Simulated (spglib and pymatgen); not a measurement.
Space group Pnma (No. 62); a = 10.5049 Å, b = 3.6404 Å, c = 9.6712 Å, α = β = γ = 90.00°

```json
[
 {"atom": "Ca", "site": "4c", "symmetry": ".m.", "x": "0.0824", "y": "0.2500", "z": "0.6691"},
 {"atom": "Y", "site": "4c", "symmetry": ".m.", "x": "0.1114", "y": "0.2500", "z": "0.0887"},
 {"atom": "B", "site": "4c", "symmetry": ".m.", "x": "0.2012", "y": "0.2500", "z": "0.3683"},
 {"atom": "O", "site": "4c", "symmetry": ".m.", "x": "0.2483", "y": "0.7500", "z": "0.0003"},
 {"atom": "O", "site": "4c", "symmetry": ".m.", "x": "0.2771", "y": "0.2500", "z": "0.2495"},
 {"atom": "O", "site": "4c", "symmetry": ".m.", "x": "0.0682", "y": "0.2500", "z": "0.3507"},
 {"atom": "O", "site": "4c", "symmetry": ".m.", "x": "0.0063", "y": "0.2500", "z": "0.8852"}
]
```

Primitive lattice vectors (Å):
```
10.5049   0.0000   0.0000
 0.0000   3.6404   0.0000
 0.0000   0.0000   9.6712
```

### Question
Give the reciprocal lattice vectors (with 2π) and the volume of the Brillouin zone.

### Answer
rows in 1/Å:
```
0.5981  0.0000  0.0000
0.0000  1.7260  0.0000
0.0000  0.0000  0.6497
```

Zone volume 0.6707 Å⁻³.

### Question
Reduce the Γ-centred 2×6×3 Monkhorst–Pack mesh by symmetry and time reversal: how many points are left?

### Answer
16 of 36.

Coordinates from mp-1213894 of the Materials Project (computed, not measured). Worked out with spglib and pymatgen to 0.01 Å.
